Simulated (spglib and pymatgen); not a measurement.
```cif
data_F24Mn4Zr4
_chemical_formula_sum 'Zr4 Mn4 F24'
_space_group_name_H-M_alt 'Fm-3m'
_space_group_IT_number 225
_space_group_name_Hall '-F 4 2 3'
_cell_length_a 8.22840
_cell_length_b 8.22840
_cell_length_c 8.22840
_cell_angle_alpha 90.000
_cell_angle_beta 90.000
_cell_angle_gamma 90.000
loop_
_atom_site_label
_atom_site_type_symbol
_atom_site_symmetry_multiplicity
_atom_site_Wyckoff_symbol
_atom_site_fract_x
_atom_site_fract_y
_atom_site_fract_z
_atom_site_occupancy
Zr1 Zr 4 b 0.50000 0.50000 0.50000 1
Mn1 Mn 4 a 0.00000 0.00000 0.00000 1
F1 F 24 e 0.00000 0.00000 0.25500 1
```

Problem. How many optical modes are there at Γ, of which symmetry, and which show in IR and Raman spectra?

Solution. Point group m-3m, 8 atoms in the primitive cell, 24 modes. Γ = A1g + Eg + T1g + T2g + 4T1u + T2u. Acoustic: T1u. IR active: 3T1u. Raman active: A1g + Eg + T2g. Silent: T1g + T2u. (Labels as in phonopy's character tables, standard setting.)

Coordinates from mp-1206098 of the Materials Project (computed, not measured). By spglib and pymatgen, symprec 0.01 Å.
